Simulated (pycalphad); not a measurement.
Computed with pycalphad from the COST 507 light-alloy database (1999), at 1 atm. The database dates from 1999; later assessments differ in places, in temperatures and in the compounds included. Diffusion is slow at the low end, where real alloys seldom reach equilibrium.

Molar enthalpy of Zr-14.46Al (at.%) in equilibrium (SER reference):

| T (K) | H (kJ/mol) | phases |
|---|---|---|
| 2300 | 72.68 | LIQUID |
| 2200 | 68.61 | LIQUID |
| 2100 | 64.55 | LIQUID |
| 2000 | 60.53 | LIQUID |
| 1900 | 53.63 | LIQUID + BCC_A2 |
| 1800 | 40.08 | BCC_A2 + LIQUID |
| 1700 | 33.78 | BCC_A2 |
| 1600 | 30.67 | BCC_A2 |
| 1500 | 27.63 | BCC_A2 |
| 1400 | 24.64 | BCC_A2 |
| 1300 | 21.25 | BCC_A2 + ALZR2 |
| 1200 | 13.66 | HCP_A3 + ALZR3 |
| 1100 | 9.62 | HCP_A3 + ALZR3 |
| 1000 | 5.90 | HCP_A3 + ALZR3 |
| 900 | 2.38 | HCP_A3 + ALZR3 |
| 800 | -0.96 | HCP_A3 + ALZR3 |
| 700 | -4.15 | ALZR3 + HCP_A3 |
| 600 | -7.19 | ALZR3 + HCP_A3 |
| 500 | -10.11 | ALZR3 + HCP_A3 |

Cooling from 2000 K to 1700 K, across the freezing range, releases 26.8 kJ/mol, or 327 J/g. The slope is 40 J/(mol K) in the liquid and 31 J/(mol K) just below the solidus, where it includes any heat of precipitation. Liquidus 1927 K, solidus 1772 K. Changes were sought between steps of 100 K, so a narrower field can be missed.

Database names, with the compositions (at.%) that they take in these runs: ALZR2: Zr 67 Al 33; ALZR3: Zr 75 Al 25. BCC_A2 is bcc; HCP_A3 is hcp.
